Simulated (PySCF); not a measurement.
Gas-phase reaction: 3 C2H4 = 2 C3H4 (allene) + 2 H2

Energies from PySCF, thermal terms from the rigid-rotor harmonic-oscillator model, ideal gas at 1 bar. 'Table' is the NASA 1993 thermochemical table (part measured, part estimated). † marks an energy on the PBE0/def2-TZVP geometry and frequencies; other levels use their own. CCSD(T) freezes the core. All species are closed-shell singlets. CCSD(T) isn't extrapolated to the basis-set limit.

```tsv
level	ΔH°(298 K), kJ
table	224.3
BLYP/def2-TZVP†	176.6
CCSD(T)/def2-SVP†	[?]
HF/def2-TZVP†	[?]
PBE/def2-SVP	[?]
ωB97X-V/def2-TZVP†	223.3
```

**Question.** Fill in the missing entries.

**Answer.** 
- CCSD(T)/def2-SVP†, ΔH°(298 K), kJ: 235.8
- HF/def2-TZVP†, ΔH°(298 K), kJ: 250.4
- PBE/def2-SVP, ΔH°(298 K), kJ: 199.4
